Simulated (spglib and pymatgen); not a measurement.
GdMoClO$_{4}$ in C2/m

Space group C2/m (No. 12); a = 10.4063 Å, b = 7.4237 Å, c = 6.9855 Å, α = γ = 90.00°, β = 107.13°

```
atom  site  symmetry       x       y       z
----  ----  --------  ------  ------  ------
Gd      4i         m  0.2213  0.0000  0.1141
Mo      4i         m  0.1377  0.5000  0.2682
Cl      4i         m  0.0108  0.0000  0.7667
O       4i         m  0.2938  0.0000  0.4676
O       8j         1  0.1983  0.3112  0.1533
O       4i         m  0.4589  0.0000  0.2035
```

Question: Generate every atomic position in the conventional cell.

Answer: 28 atoms, in fractional coordinates:

```csv
atom,x,y,z
Gd,0.2213,0.0000,0.1141
Gd,0.2787,0.5000,0.8859
Gd,0.7213,0.5000,0.1141
Gd,0.7787,0.0000,0.8859
Mo,0.1377,0.5000,0.2682
Mo,0.3623,0.0000,0.7318
Mo,0.6377,0.0000,0.2682
Mo,0.8623,0.5000,0.7318
Cl,0.0108,0.0000,0.7667
Cl,0.4892,0.5000,0.2333
Cl,0.5108,0.5000,0.7667
Cl,0.9892,0.0000,0.2333
O,0.2062,0.5000,0.5324
O,0.2938,0.0000,0.4676
O,0.7062,0.0000,0.5324
O,0.7938,0.5000,0.4676
O,0.1983,0.3112,0.1533
O,0.1983,0.6888,0.1533
O,0.3017,0.1888,0.8467
O,0.3017,0.8112,0.8467
O,0.6983,0.1888,0.1533
O,0.6983,0.8112,0.1533
O,0.8017,0.3112,0.8467
O,0.8017,0.6888,0.8467
O,0.0411,0.5000,0.7965
O,0.4589,0.0000,0.2035
O,0.5411,0.0000,0.7965
O,0.9589,0.5000,0.2035
```

Structure: Materials Project mp-559032, relaxed with DFT. Worked out with spglib and pymatgen to 0.01 Å.
